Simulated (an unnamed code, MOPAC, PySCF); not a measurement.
Species: BNH, net charge 1, singlet state. SMILES of the parent species: [B]=N
Geometry: optimised at B3LYP-D3(BJ)/def2-TZVP (unnamed code).

Unscaled harmonic wavenumbers (cm⁻¹) in rising order, each level at the stationary point that it reaches from this structure (no distance between atoms moves by over 0.3 Å); the order of modes can differ between levels, and a negative number is imaginary. B3LYP-D3(BJ)/def2-TZVP (PySCF, at the structure above): 530, 530, 2083, 3650.

AM1 (MOPAC): -1103, -1103, 2276, 3249. Zero-point energy 7.9 against 9.7 kcal/mol; where all levels lie over 400 cm⁻¹, the wavenumbers are on average 0.991 times those of B3LYP-D3(BJ)/def2-TZVP. This level finds the structure a saddle point. The zero-point energy leaves imaginary modes out.

PM6 (MOPAC): -251, -251, 1923, 2665. Zero-point energy 6.6 against 9.7 kcal/mol; where all levels lie over 400 cm⁻¹, the wavenumbers are on average 0.827 times those of B3LYP-D3(BJ)/def2-TZVP. This level finds the structure a saddle point. The zero-point energy leaves imaginary modes out.

B3LYP/6-31G* (unnamed code): 474, 474, 2083, 3693. Zero-point energy 9.6 against 9.7 kcal/mol; where all levels lie over 400 cm⁻¹, the wavenumbers are on average 1.006 times those of B3LYP-D3(BJ)/def2-TZVP.
